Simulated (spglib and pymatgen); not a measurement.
Space group R3m, hexagonal axes (No. 160); a = 4.888 Å, b = 4.888 Å, c = 11.456 Å, α = 90.00°, β = 90.00°, γ = 120.00°

| atom | site | symmetry | x | y | z |
|---|---|---|---|---|---|
| Tm | 3a | 3m | 0.0000 | 0.0000 | 0.9980 |
| Be | 3a | 3m | 0.0000 | 0.0000 | 0.3796 |
| Cu | 9b | .m | 0.1685 | 0.3370 | 0.2090 |
| Cu | 3a | 3m | 0.0000 | 0.0000 | 0.7453 |

In the conventional cell, repeated periodically, the Cu atom at (0.1685, 0.3370, 0.2090) of the first cell is replaced by Sc; no atom relaxes.

Q: Give the symmetry of the changed crystal and its independent sites.

A: Monoclinic, point group m (order 2, from 6), Pearson symbol mS36. (No energy is implied.) Sites in one of the equivalent settings:

Space group Cm (No. 8); a = 8.467 Å, b = 4.888 Å, c = 11.456 Å, α = 90.00°, β = 90.00°, γ = 90.00°

| atom | site | symmetry | x | y | z |
|---|---|---|---|---|---|
| Tm | 2a | m | 0.3333 | 0.0000 | 0.6647 |
| Be | 2a | m | 0.3333 | 0.0000 | 0.0463 |
| Sc | 2a | m | 0.1685 | 0.0000 | 0.2090 |
| Cu | 4b | 1 | 0.4158 | 0.2473 | 0.2090 |
| Cu | 2a | m | 0.3333 | 0.0000 | 0.4119 |
| Tm | 2a | m | 0.0000 | 0.0000 | 0.9980 |
| Be | 2a | m | 0.0000 | 0.0000 | 0.3796 |
| Cu | 2a | m | 0.3352 | 0.5000 | 0.5424 |
| Cu | 4b | 1 | 0.0824 | 0.2473 | 0.5424 |
| Cu | 2a | m | 0.0000 | 0.0000 | 0.7453 |
| Tm | 2a | m | 0.1667 | 0.5000 | 0.3313 |
| Be | 2a | m | 0.1667 | 0.5000 | 0.7129 |
| Cu | 2a | m | 0.0018 | 0.5000 | 0.8757 |
| Cu | 4b | 1 | 0.2491 | 0.2527 | 0.8757 |
| Cu | 2a | m | 0.1667 | 0.5000 | 0.0786 |

Structure: Materials Project mp-1216565, relaxed with DFT. Worked out with spglib and pymatgen to 0.01 Å.
